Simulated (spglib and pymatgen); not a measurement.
Space group Pm-3m (No. 221); a = 3.9142 Å, b = 3.9142 Å, c = 3.9142 Å, α = 90.00°, β = 90.00°, γ = 90.00°

```json
[
 {"atom": "Hf", "site": "1a", "symmetry": "m-3m", "x": "0.0000", "y": "0.0000", "z": "0.0000"},
 {"atom": "Rh", "site": "3c", "symmetry": "4/mm.m", "x": "0.0000", "y": "0.5000", "z": "0.5000"}
]
```

In a 2×2×2 supercell of the conventional cell, repeated periodically, the Hf atom at (0.0000, 0.0000, 0.0000) of the first cell is replaced by Sc; no atom relaxes.

Task: Which space group has the crystal after this change?

Result: Cubic, point group m-3m (order 48, from 48), Pearson symbol cP32. (No energy is implied.) Sites in one of the equivalent settings:

Space group Pm-3m (No. 221); a = 7.8284 Å, b = 7.8284 Å, c = 7.8284 Å, α = 90.00°, β = 90.00°, γ = 90.00°

| atom | site | symmetry | x | y | z |
|---|---|---|---|---|---|
| Sc | 1a | m-3m | 0.0000 | 0.0000 | 0.0000 |
| Hf | 3d | 4/mm.m | 0.0000 | 0.0000 | 0.5000 |
| Hf | 3c | 4/mm.m | 0.0000 | 0.5000 | 0.5000 |
| Hf | 1b | m-3m | 0.5000 | 0.5000 | 0.5000 |
| Rh | 12i | m.m2 | 0.0000 | 0.2500 | 0.2500 |
| Rh | 12j | m.m2 | 0.2500 | 0.2500 | 0.5000 |

Coordinates from mp-1027 of the Materials Project (computed, not measured). By spglib and pymatgen, symprec 0.01 Å.
